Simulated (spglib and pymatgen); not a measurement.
NaAgH$_{2}$(SO$_{2}$)$_{2}$ in Pc

Space group Pc (No. 7); a = 7.8020 Å, b = 9.4231 Å, c = 7.8252 Å, α = γ = 90.00°, β = 96.52°

```json
[
 {"atom": "Na", "site": "2a", "symmetry": "1", "x": "0.0415", "y": "0.4441", "z": "0.3305"},
 {"atom": "Na", "site": "2a", "symmetry": "1", "x": "0.5371", "y": "0.5129", "z": "0.3364"},
 {"atom": "Ag", "site": "2a", "symmetry": "1", "x": "0.0005", "y": "0.0445", "z": "0.0003"},
 {"atom": "Ag", "site": "2a", "symmetry": "1", "x": "0.5039", "y": "0.0616", "z": "0.7931"},
 {"atom": "H", "site": "2a", "symmetry": "1", "x": "0.8649", "y": "0.3098", "z": "0.0209"},
 {"atom": "H", "site": "2a", "symmetry": "1", "x": "0.7573", "y": "0.2828", "z": "0.1715"},
 {"atom": "H", "site": "2a", "symmetry": "1", "x": "0.3817", "y": "0.7057", "z": "0.0452"},
 {"atom": "H", "site": "2a", "symmetry": "1", "x": "0.2518", "y": "0.7013", "z": "0.1826"},
 {"atom": "S", "site": "2a", "symmetry": "1", "x": "0.3245", "y": "0.0827", "z": "0.0479"},
 {"atom": "S", "site": "2a", "symmetry": "1", "x": "0.8133", "y": "0.0833", "z": "0.7115"},
 {"atom": "S", "site": "2a", "symmetry": "1", "x": "0.3320", "y": "0.3004", "z": "0.1044"},
 {"atom": "S", "site": "2a", "symmetry": "1", "x": "0.8290", "y": "0.7028", "z": "0.1399"},
 {"atom": "O", "site": "2a", "symmetry": "1", "x": "0.2955", "y": "0.3195", "z": "0.2850"},
 {"atom": "O", "site": "2a", "symmetry": "1", "x": "0.5094", "y": "0.3502", "z": "0.0848"},
 {"atom": "O", "site": "2a", "symmetry": "1", "x": "0.2023", "y": "0.6308", "z": "0.4812"},
 {"atom": "O", "site": "2a", "symmetry": "1", "x": "0.8007", "y": "0.6174", "z": "0.2948"},
 {"atom": "O", "site": "2a", "symmetry": "1", "x": "0.6941", "y": "0.3212", "z": "0.4961"},
 {"atom": "O", "site": "2a", "symmetry": "1", "x": "0.0043", "y": "0.6764", "z": "0.0923"},
 {"atom": "O", "site": "2a", "symmetry": "1", "x": "0.8767", "y": "0.2867", "z": "0.1446"},
 {"atom": "O", "site": "2a", "symmetry": "1", "x": "0.3751", "y": "0.6941", "z": "0.1686"}
]
```

Task: List all atoms of the conventional cell.

Result: 40 atoms, in fractional coordinates:

```tsv
atom	x	y	z
Na	0.0415	0.4441	0.3305
Na	0.0415	0.5559	0.8305
Na	0.5371	0.4871	0.8364
Na	0.5371	0.5129	0.3364
Ag	0.0005	0.0445	0.0003
Ag	0.0005	0.9555	0.5003
Ag	0.5039	0.0616	0.7931
Ag	0.5039	0.9384	0.2931
H	0.8649	0.3098	0.0209
H	0.8649	0.6902	0.5209
H	0.7573	0.2828	0.1715
H	0.7573	0.7172	0.6715
H	0.3817	0.2943	0.5452
H	0.3817	0.7057	0.0452
H	0.2518	0.2987	0.6826
H	0.2518	0.7013	0.1826
S	0.3245	0.0827	0.0479
S	0.3245	0.9173	0.5479
S	0.8133	0.0833	0.7115
S	0.8133	0.9167	0.2115
S	0.3320	0.3004	0.1044
S	0.3320	0.6996	0.6044
S	0.8290	0.2972	0.6399
S	0.8290	0.7028	0.1399
O	0.2955	0.3195	0.2850
O	0.2955	0.6805	0.7850
O	0.5094	0.3502	0.0848
O	0.5094	0.6498	0.5848
O	0.2023	0.3692	0.9812
O	0.2023	0.6308	0.4812
O	0.8007	0.3826	0.7948
O	0.8007	0.6174	0.2948
O	0.6941	0.3212	0.4961
O	0.6941	0.6788	0.9961
O	0.0043	0.3236	0.5923
O	0.0043	0.6764	0.0923
O	0.8767	0.2867	0.1446
O	0.8767	0.7133	0.6446
O	0.3750	0.3059	0.6686
O	0.3750	0.6941	0.1686
```

The structure is the DFT-relaxed one (GGA, GGA+U or r2SCAN) of Materials Project entry mp-1196131. Analysis: spglib and pymatgen, 0.01 Å.
